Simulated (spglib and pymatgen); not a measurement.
Simulated powder pattern, Cu Kα1, λ = 1.54056 Å (kinematic, ideal powder, no thermal factors, no anomalous dispersion; the 14 strongest lines at most, above 1 %, up to 2θ = 90°):

```tsv
2θ (°)	I/Imax (%)
21.35	22
24.11	91
24.38	100
26.72	22
27.41	27
27.43	45
28.59	78
29.53	45
30.52	29
33.99	27
36.03	26
37.55	33
38.29	16
44.93	22
```

Problem. Which structure gives this pattern?
(A) KHCO3, P2₁/c (No. 14), a = 3.6524 Å, b = 5.6065 Å, c = 15.0017 Å, α = γ = 90.00°, β = 103.74°
(B) Na2PHO4, P2₁/c (No. 14), a = 5.5068 Å, b = 6.9273 Å, c = 11.0807 Å, α = γ = 90.00°, β = 116.32°
(C) KPH2O4, P-1 (No. 2), a = 7.0697 Å, b = 7.3049 Å, c = 7.3910 Å, α = 88.08°, β = 86.93°, γ = 87.80°
(D) KPH2O4, P2₁/c (No. 14), a = 6.2009 Å, b = 4.5595 Å, c = 14.4859 Å, α = γ = 90.00°, β = 92.03°

Solution. C, KPH2O4, P-1 (No. 2), a = 7.0697 Å, b = 7.3049 Å, c = 7.3910 Å, α = 88.08°, β = 86.93°, γ = 87.80°

Other candidates: Na2PHO4, DFT-relaxed, Materials Project mp-703305; KPH2O4, DFT-relaxed, Materials Project mp-24262; KHCO3, DFT-relaxed, Materials Project mp-634431.

Structure: Materials Project mp-24263, relaxed with DFT. By spglib and pymatgen, symprec 0.01 Å.
